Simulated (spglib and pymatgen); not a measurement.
Space group P2₁/m (No. 11); a = 10.959 Å, b = 3.892 Å, c = 21.322 Å, α = 90.00°, β = 96.16°, γ = 90.00°

```json
[
 {"atom": "Tb", "site": "2e", "symmetry": "m", "x": "0.2852", "y": "0.7500", "z": "0.2848"},
 {"atom": "Tb", "site": "2e", "symmetry": "m", "x": "0.9129", "y": "0.2500", "z": "0.2346"},
 {"atom": "Tb", "site": "2e", "symmetry": "m", "x": "0.0280", "y": "0.2500", "z": "0.4120"},
 {"atom": "In", "site": "2e", "symmetry": "m", "x": "0.1641", "y": "0.7500", "z": "0.1134"},
 {"atom": "In", "site": "2e", "symmetry": "m", "x": "0.6507", "y": "0.2500", "z": "0.5273"},
 {"atom": "In", "site": "2e", "symmetry": "m", "x": "0.5424", "y": "0.2500", "z": "0.1737"},
 {"atom": "In", "site": "2e", "symmetry": "m", "x": "0.3523", "y": "0.2500", "z": "0.6670"},
 {"atom": "In", "site": "2e", "symmetry": "m", "x": "0.2414", "y": "0.2500", "z": "0.9416"},
 {"atom": "S", "site": "2e", "symmetry": "m", "x": "0.3907", "y": "0.7500", "z": "0.1569"},
 {"atom": "S", "site": "2e", "symmetry": "m", "x": "0.1340", "y": "0.2500", "z": "0.0374"},
 {"atom": "S", "site": "2e", "symmetry": "m", "x": "0.0616", "y": "0.2500", "z": "0.8597"},
 {"atom": "S", "site": "2e", "symmetry": "m", "x": "0.6191", "y": "0.2500", "z": "0.0616"},
 {"atom": "S", "site": "2e", "symmetry": "m", "x": "0.2780", "y": "0.2500", "z": "0.3874"},
 {"atom": "S", "site": "2e", "symmetry": "m", "x": "0.1630", "y": "0.2500", "z": "0.2102"},
 {"atom": "S", "site": "2e", "symmetry": "m", "x": "0.0350", "y": "0.7500", "z": "0.3155"},
 {"atom": "S", "site": "2e", "symmetry": "m", "x": "0.2938", "y": "0.2500", "z": "0.7834"},
 {"atom": "S", "site": "2e", "symmetry": "m", "x": "0.4849", "y": "0.2500", "z": "0.2897"},
 {"atom": "S", "site": "2e", "symmetry": "m", "x": "0.7969", "y": "0.2500", "z": "0.3488"},
 {"atom": "S", "site": "2e", "symmetry": "m", "x": "0.4217", "y": "0.2500", "z": "0.5527"},
 {"atom": "S", "site": "2e", "symmetry": "m", "x": "0.1246", "y": "0.7500", "z": "0.4913"}
]
```

List the spots of the zero-order Laue zone for the beam along [011].

one of each Friedel pair, out to 0.53 1/Å (kinematic intensities, thin crystal, no double diffraction; above 0.5 % of the strongest):

| hkl | g (1/Å) | d (Å) | I (%) |
|---|---|---|---|
| 100 | 0.092 | 10.895 | 6.3 |
| 200 | 0.184 | 5.448 | 1.6 |
| 0 1 -1 | 0.261 | 3.828 | 1.1 |
| 300 | 0.275 | 3.632 | 9.0 |
| 1 -1 1 | 0.279 | 3.590 | 15 |
| 2 1 -1 | 0.316 | 3.161 | 8.8 |
| 2 -1 1 | 0.322 | 3.104 | 96 |
| 400 | 0.367 | 2.724 | 1.6 |
| 3 1 -1 | 0.376 | 2.661 | 7.1 |
| 3 -1 1 | 0.383 | 2.610 | 100 |
| 4 1 -1 | 0.446 | 2.240 | 0.8 |
| 4 -1 1 | 0.455 | 2.199 | 8.1 |
| 500 | 0.459 | 2.179 | 1.6 |
| 0 2 -2 | 0.522 | 1.914 | 3.6 |
| 1 -2 2 | 0.532 | 1.879 | 0.8 |
| 5 -1 1 | 0.532 | 1.878 | 2.2 |

Coordinates from mp-20606 of the Materials Project (computed, not measured). (spglib and pymatgen; tolerance 0.01 Å.)
